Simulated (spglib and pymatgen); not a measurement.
```cif
data_Al6Cs12F36Na6
_chemical_formula_sum 'Cs12 Na6 Al6 F36'
_space_group_name_H-M_alt 'R-3m :H'
_space_group_IT_number 166
_space_group_name_Hall '-R 3 2"'
_cell_length_a 6.27687
_cell_length_b 6.27687
_cell_length_c 30.38908
_cell_angle_alpha 90.000
_cell_angle_beta 90.000
_cell_angle_gamma 120.000
loop_
_atom_site_label
_atom_site_type_symbol
_atom_site_symmetry_multiplicity
_atom_site_Wyckoff_symbol
_atom_site_fract_x
_atom_site_fract_y
_atom_site_fract_z
_atom_site_occupancy
Cs1 Cs 6 c 0.00000 0.00000 0.21946 1
Cs2 Cs 6 c 0.00000 0.00000 0.37186 1
Na1 Na 6 c 0.00000 0.00000 0.09790 1
Al1 Al 3 a 0.00000 0.00000 0.00000 1
Al2 Al 3 b 0.00000 0.00000 0.50000 1
F1 F 18 h 0.19284 0.38567 0.13186 1
F2 F 18 h 0.27270 0.13635 0.03617 1
```

### Question
How many optical modes are there at Γ, of which symmetry, and which show in IR and Raman spectra?

### Answer
Point group -3m, 20 atoms in the primitive cell, 60 modes. Γ = 7A1g + 2A2g + 9Eg + 2A1u + 9A2u + 11Eu. Acoustic: A2u + Eu. IR active: 8A2u + 10Eu. Raman active: 7A1g + 9Eg. Silent: 2A2g + 2A1u. (Labels as in phonopy's character tables, standard setting.)

### Question
State what symmetry allows for the dielectric, piezoelectric and elastic tensors.

### Answer
- Point group = -3m
- Centre of inversion = yes
- Chiral (Sohncke) group = no
- Spontaneous polarisation = forbidden
- Dielectric tensor = 2 independent; non-zero ε11, ε22, ε33
- Piezoelectric tensor = all zero
- Elastic tensor = 6 independent; non-zero C11, C12, C13, C14, C22, C23, C24, C33, C44, C55, C56, C66

(Cartesian frame: a along x, b in the xy plane; Voigt indices.)

Coordinates from mp-6528 of the Materials Project (computed, not measured). Analysis: spglib and pymatgen, 0.01 Å.
